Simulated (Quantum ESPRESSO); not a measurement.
# Worked example: self-consistent single point of SrTl₂ (P6_3/mmc, 6 atoms in the cell) in Quantum ESPRESSO

Method of the run: PBEsol, GBRV 1.5 ultrasoft (PBESOL) pseudopotentials (plane waves; Quantum ESPRESSO).

The input file:

```fortran
&CONTROL
    calculation = 'scf',
    prefix = 'pwscf',
    outdir = './tmp/',
    pseudo_dir = './',
    tprnfor = .true.,
    tstress = .true.,
/
&SYSTEM
    ibrav = 0,
    nat = 6,
    ntyp = 2,
    ecutwfc = 40,
    ecutrho = 200,
    occupations = 'smearing',
    smearing = 'gaussian',
    degauss = 0.0073499,
/
&ELECTRONS
    conv_thr = 1.0e-11,
    mixing_beta = 0.4,
/
ATOMIC_SPECIES
Sr    87.6200  sr_pbesol_v1.uspp.F.UPF
Tl   204.3800  tl_pbesol_v1.2.uspp.F.UPF
CELL_PARAMETERS {angstrom}
   5.1196302090     0.0000000000     0.0000000000
  -2.5598151045     4.4337298190     0.0000000000
   0.0000000000     0.0000000000     8.3405500000
ATOMIC_POSITIONS {crystal}
Sr    0.0000000000    0.0000000000    0.2500000000
Sr    0.0000000000    0.0000000000    0.7500000000
Tl    0.3333333333    0.6666666667    0.4513400000
Tl    0.6666666667    0.3333333333    0.5486600000
Tl    0.6666666667    0.3333333333    0.9513400000
Tl    0.3333333333    0.6666666667    0.0486600000
K_POINTS {automatic}
6 6 3  0 0 0
```

Output (repeated stretches shortened):

```
     Message from routine setup:
     using ibrav=0 with symmetry is DISCOURAGED, use correct ibrav instead
     G-vector sticks info
     --------------------
     sticks:   dense  smooth     PW     G-vecs:    dense   smooth      PW
     Sum        1285    1039    301                61127    43725    6731

     bravais-lattice index     =            0
     lattice parameter (alat)  =       9.6747  a.u.
     unit-cell volume          =    1277.6124 (a.u.)^3
     number of atoms/cell      =            6
     number of atomic types    =            2
     number of electrons       =        72.00
     number of Kohn-Sham states=           43
     kinetic-energy cutoff     =      40.0000  Ry
     charge density cutoff     =     200.0000  Ry
     scf convergence threshold =      1.0E-11
     mixing beta               =       0.4000
     number of iterations used =            8  plain     mixing
     Exchange-correlation= SLA  PW   PSX  PSC
                           (   1   4  10   8   0   0   0)

     crystal axes: (cart. coord. in units of alat)
               a(1) = (   1.000000   0.000000   0.000000 )
               a(2) = (  -0.500000   0.866025   0.000000 )
               a(3) = (   0.000000   0.000000   1.629131 )

     reciprocal axes: (cart. coord. in units 2 pi/alat)
               b(1) = (  1.000000  0.577350 -0.000000 )
               b(2) = (  0.000000  1.154701  0.000000 )
               b(3) = (  0.000000 -0.000000  0.613824 )

     ./sr_pbesol_v1.uspp.F.UPF
     Pseudo is Ultrasoft + core correction, Zval = 10.0
     Using radial grid of  883 points,  6 beta functions with:
     Q(r) pseudized with  6 coefficients,  rinner =    1.400   1.400   1.400
                                                       1.400   1.400

     ./tl_pbesol_v1.2.uspp.F.UPF
     Pseudo is Ultrasoft + core correction, Zval = 13.0
     Using radial grid of  899 points,  6 beta functions with:
     Q(r) pseudized with  6 coefficients,  rinner =    1.100   1.100   1.100
                                                       1.100   1.100

     atomic species   valence    mass     pseudopotential
     Sr               10.00    87.62000     Sr( 1.00)
     Tl               13.00   204.38000     Tl( 1.00)

     24 Sym. Ops., with inversion, found (12 have fractional translation)

   Cartesian axes

     site n.     atom                  positions (alat units)
         1        Sr     tau(   1) = (   0.0000000   0.0000000   0.4072828  )
         2        Sr     tau(   2) = (   0.0000000   0.0000000   1.2218485  )
         3        Tl     tau(   3) = (  -0.0000000   0.5773503   0.7352921  )
         4        Tl     tau(   4) = (   0.5000000   0.2886751   0.8938392  )
         5        Tl     tau(   5) = (   0.5000000   0.2886751   1.5498578  )
         6        Tl     tau(   6) = (  -0.0000000   0.5773503   0.0792735  )

     number of k points=    14  Gaussian smearing, width (Ry)=  0.0073
                       cart. coord. in units 2pi/alat
        k(    1) = (   0.0000000   0.0000000   0.0000000), wk =   0.0185185
        k(    2) = (   0.0000000   0.0000000   0.2046080), wk =   0.0370370
        k(    3) = (   0.0000000   0.1924501   0.0000000), wk =   0.1111111
   [... 11 lines left out ...]

     Dense  grid:    61127 G-vectors     FFT dimensions: (  45,  45,  72)

     Smooth grid:    43725 G-vectors     FFT dimensions: (  40,  40,  64)

     Initial potential from superposition of free atoms

     starting charge      71.9209, renormalised to      72.0000

     negative rho (up, down):  3.138E-01 0.000E+00

     Self-consistent Calculation

     iteration #  1     ecut=    40.00 Ry     beta= 0.40
     Davidson diagonalization with overlap
     ethr =  1.00E-02,  avg # of iterations =  2.0

     Threshold (ethr) on eigenvalues was too large:
     Diagonalizing with lowered threshold

     Davidson diagonalization with overlap
     ethr =  1.55E-04,  avg # of iterations =  3.9

     negative rho (up, down):  3.164E-01 0.000E+00

     total energy              =    -719.12641555 Ry
     estimated scf accuracy    <       0.11431674 Ry

     iteration #  2     ecut=    40.00 Ry     beta= 0.40
     Davidson diagonalization with overlap
     ethr =  1.59E-04,  avg # of iterations =  2.0

     negative rho (up, down):  3.214E-01 0.000E+00

     total energy              =    -719.12774410 Ry
     estimated scf accuracy    <       0.02221424 Ry

     iteration #  3     ecut=    40.00 Ry     beta= 0.40
     Davidson diagonalization with overlap
     ethr =  3.09E-05,  avg # of iterations =  3.4

     negative rho (up, down):  3.243E-01 0.000E+00

     total energy              =    -719.13332574 Ry
     estimated scf accuracy    <       0.00125154 Ry

   [... 9 blocks of this kind left out ...]

     iteration # 13     ecut=    40.00 Ry     beta= 0.40
     Davidson diagonalization with overlap
     ethr =  1.00E-13,  avg # of iterations =  3.1

     negative rho (up, down):  3.254E-01 0.000E+00

     total energy              =    -719.13389012 Ry
     estimated scf accuracy    <          7.0E-11 Ry

     iteration # 14     ecut=    40.00 Ry     beta= 0.40
     Davidson diagonalization with overlap
     ethr =  1.00E-13,  avg # of iterations =  2.1

     negative rho (up, down):  3.254E-01 0.000E+00

     End of self-consistent calculation

          k = 0.0000 0.0000 0.0000 (  5431 PWs)   bands (ev):

   -26.3596 -26.3525  -8.5167  -8.4086  -8.4086  -8.3911  -8.3911  -8.3540
    -2.2303  -2.2303  -2.2112  -2.2112  -2.1688  -2.1687  -2.1687  -2.0796
    -2.0796  -1.9800  -1.9197  -1.7078  -1.7078  -1.6994  -1.6994  -1.6620
    -1.6620  -1.6506  -1.6117  -1.6117   0.4700   1.9008   4.5595   7.5291
     8.4846   8.7398   8.7398  10.1115  10.5916  10.5916  10.8856  10.8856
    11.4348  11.4348  12.0577

          k = 0.0000 0.0000 0.2046 (  5468 PWs)   bands (ev):

   -26.3578 -26.3543  -8.4768  -8.4042  -8.4042  -8.3955  -8.3955  -8.3955
    -2.2286  -2.2286  -2.2212  -2.2212  -2.1424  -2.1424  -2.1378  -2.0997
    -2.0997  -2.0606  -1.8208  -1.7081  -1.7081  -1.7049  -1.7049  -1.7034
    -1.6459  -1.6459  -1.6221  -1.6221   0.7257   1.3894   5.3818   6.7786
     8.8133   9.0151   9.0151   9.7600   9.7849   9.7849  11.1043  11.1043
    11.5000  11.6034  11.6034

   [... 12 blocks of this kind left out ...]

     the Fermi energy is     9.4672 ev

!    total energy              =    -719.13389012 Ry
     estimated scf accuracy    <          4.3E-12 Ry
     smearing contrib. (-TS)   =      -0.00100596 Ry
     internal energy E=F+TS    =    -719.13288415 Ry

     The total energy is F=E-TS. E is the sum of the following terms:
     one-electron contribution =    -142.48887072 Ry
     hartree contribution      =     119.73352167 Ry
     xc contribution           =    -283.51950526 Ry
     ewald contribution        =    -412.85802984 Ry

     convergence has been achieved in  14 iterations

     negative rho (up, down):  3.254E-01 0.000E+00

     Forces acting on atoms (cartesian axes, Ry/au):

     atom    1 type  1   force =     0.00000000    0.00000000    0.00000000
     atom    2 type  1   force =     0.00000000    0.00000000    0.00000000
     atom    3 type  2   force =     0.00000000   -0.00000000   -0.00044925
     atom    4 type  2   force =    -0.00000000    0.00000000    0.00044925
     atom    5 type  2   force =     0.00000000    0.00000000   -0.00044925
     atom    6 type  2   force =    -0.00000000   -0.00000000    0.00044925

     Total force =     0.000899     Total SCF correction =     0.000005

     negative rho (up, down):  3.254E-01 0.000E+00
          total   stress  (Ry/bohr**3)                   (kbar)     P=      -18.69
  -0.00012566  -0.00000000   0.00000000          -18.48       -0.00        0.00
  -0.00000000  -0.00012566   0.00000000           -0.00      -18.48        0.00
   0.00000000   0.00000000  -0.00012980            0.00        0.00      -19.09

   JOB DONE.
```

The run converged in 14 iterations.

The starting cell comes from a database of computed structures (which also holds hypothetical and non-ambient phases and stackings), without a prior relaxation at this level.

Cost on one core of a shared machine: roughly 2 min.
